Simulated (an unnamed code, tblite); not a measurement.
Bond stretch in SMILES CN. The C1–H7 bond (C1 also carries H, H, N; H7 carries nothing else) is varied alone, starting from the PBE0/def2-TZVP optimised geometry.

- GFN2-xTB, 300 K electronic temperature (tblite)
- MRCISD+Q = unnamed code with FIC MRCISD+Q on CASSCF(2,2)/cc-pVTZ, frozen core

Energies relative to the lowest point of each curve near equilibrium, in kJ/mol; the last columns give the difference from MRCISD+Q:

| R / Å | GFN2-xTB | MRCISD+Q | GFN2-xTB − MRCISD+Q |
|---|---|---|---|
| 0.84 | 173.1 | 170.3 | 2.8 |
| 0.88 | 109.9 | 109.7 | 0.2 |
| 0.93 | 56.2 | 57.1 | -0.8 |
| 0.97 | 28.7 | 29.5 | -0.8 |
| 1.04 | 4.3 | 4.5 | -0.2 |
| 1.08 | 0.2 | 0.2 | 0.0 |
| 1.09 | 0.0 | 0.0 | 0.0 |
| 1.14 | 3.4 | 3.5 | -0.1 |
| 1.19 | 12.3 | 13.0 | -0.7 |
| 1.25 | 28.1 | 30.1 | -1.9 |
| 1.35 | 62.2 | 67.1 | -4.9 |
| 1.48 | 113.1 | 122.5 | -9.4 |
| 1.63 | 174.6 | 187.3 | -12.7 |
| 1.83 | 252.3 | 265.2 | -12.9 |
| 1.99 | 307.7 | 317.3 | -9.6 |
| 2.16 | 358.7 | 361.8 | -3.0 |
| 2.37 | 410.6 | 402.2 | 8.3 |
| 2.69 | 467.9 | 439.1 | 28.8 |
| 2.93 | 496.6 | 453.4 | 43.2 |
| 3.31 | 523.7 | 463.7 | 60.0 |
| 3.85 | 537.4 | 468.1 | 69.3 |

GFN2-xTB is furthest from MRCISD+Q at 3.85 (69.3 kJ/mol, above); its mean absolute difference over the points is 12.8 kJ/mol.
